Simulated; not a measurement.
We look at the energy of the reaction as written. Reaction: 2 cell B → cell A. A negative value means that the right-hand side lies lower.

Cell A: a slab of composition Bi4Cl4O4, 12 atoms, square cell of 3.89 Å (15.1 Å²), symmetry P4/nmm within 0.02 Å, 12.7 Å thick under 16 Å of vacuum, in-plane vectors held at the given values, so it may be strained; planes from bottom to top: Cl | Bi | O2 | Bi | Cl × 2 | Bi | O2 | Bi | Cl; a model cell; spin state with PBE: run without spin, k-point mesh 8×8×1.
```
CELL_PARAMETERS angstrom
      3.89000     0.00000     0.00000
      0.00000     3.89000     0.00000
      0.00000     0.00000    28.55000
ATOMIC_POSITIONS crystal
  O  0.00000 0.00000 0.37046
  O  0.50000 0.50000 0.37046
  Bi 0.00000 0.50000 0.41519
  Cl 0.50000 0.00000 0.46207
  Bi 0.50000 0.00000 0.32578
  Cl 0.00000 0.50000 0.27707
  O  0.00000 0.00000 0.62954
  O  0.50000 0.50000 0.62954
  Bi 0.00000 0.50000 0.67422
  Cl 0.50000 0.00000 0.72293
  Bi 0.50000 0.00000 0.58481
  Cl 0.00000 0.50000 0.53793
```

Cell B: a slab of composition Bi2Cl2O2, 6 atoms, square cell of 3.89 Å (15.1 Å²), symmetry P4/nmm within 0.02 Å, 5.3 Å thick under 16 Å of vacuum, in-plane vectors held at the given values, so it may be strained; planes from bottom to top: Cl | Bi | O2 | Bi | Cl; a model cell; spin state with PBE: run without spin, k-point mesh 8×8×1.
```
CELL_PARAMETERS angstrom
      3.89000     0.00000     0.00000
      0.00000     3.89000     0.00000
      0.00000     0.00000    21.20000
ATOMIC_POSITIONS crystal
  O  0.00000 0.00000 0.50000
  O  0.50000 0.50000 0.50000
  Bi 0.00000 0.50000 0.56022
  Cl 0.50000 0.00000 0.62583
  Bi 0.50000 0.00000 0.43978
  Cl 0.00000 0.50000 0.37417
```

All numbers come from an electronic-structure code, plane waves with PAW, the program's default PAW set, cutoff 420 eV, 500 eV for r2SCAN. The structures are at rest with PBE+D3(BJ), within the held lattices; other levels are single points on them. HSE06 runs on coarser k-point meshes, mended by the PBE difference between the two meshes. Neutral cells; Fermi-Dirac smearing of at most 0.05 eV in the solids, energies taken to zero width. The lattices are those relaxed with PBE+D3(BJ) or held as stated, so at other levels the solids can be strained, which adds to the spread. A dispersion term (D3(BJ), or D4 for r2SCAN) was computed beside these levels and is taken off wherever the name lacks it. Nuclei at rest; no vibrational terms. No structure search was made; lower ones may exist. The runs are scalar-relativistic, without spin-orbit coupling. Values are for these cell sizes. Cell A has symmetry P4/nmm within 0.02 Å and got no random move, so less symmetric positions, which may lie lower, weren't tried. Cell B has symmetry P4/nmm within 0.02 Å and got no random move, so less symmetric positions, which may lie lower, weren't tried.

Levels: PBE, PBE+D3(BJ), RPBE, r2SCAN, r2SCAN+D4, HSE06.

Q: Do the levels agree on the sign?

A: too close to call: PBE (0.04), HSE06 (-0.01); downhill: PBE+D3(BJ) (-0.39), r2SCAN (-0.13), r2SCAN+D4 (-0.33); uphill: RPBE (0.25) (values in eV; within 0.05 eV of zero counts as too close to call). The levels shown span 0.64 eV, from PBE+D3(BJ) (-0.39) to RPBE (0.25). They disagree on the sign.
